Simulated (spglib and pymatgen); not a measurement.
Space group Fm-3m (No. 225); a = b = c = 9.170 Å, α = β = γ = 90.00°

```csv
atom,site,symmetry,x,y,z
K,4b,m-3m,0.5000,0.5000,0.5000
Sc,4a,m-3m,0.0000,0.0000,0.0000
Tl,8c,-43m,0.2500,0.2500,0.2500
F,24e,4m.m,0.0000,0.0000,0.2218
```

Problem. With the formal charges K +1, Sc +3, Tl +1, F -1, give the electrostatic site potentials and the Ewald energy per formula unit.

Solution. Ewald energy -90.37 eV per KScTl2F6 (-8719 kJ/mol). Potentials: K (4b) -11.11 V, Sc (4a) -28.80 V, Tl (8c) -8.39 V, F (24e) 11.07 V (zero of potential: the cell average). This is the point-charge term alone, without repulsion, polarisation or covalency.

The structure is the DFT-relaxed one (GGA, GGA+U or r2SCAN) of Materials Project entry mp-1205684. By spglib and pymatgen, symprec 0.01 Å.
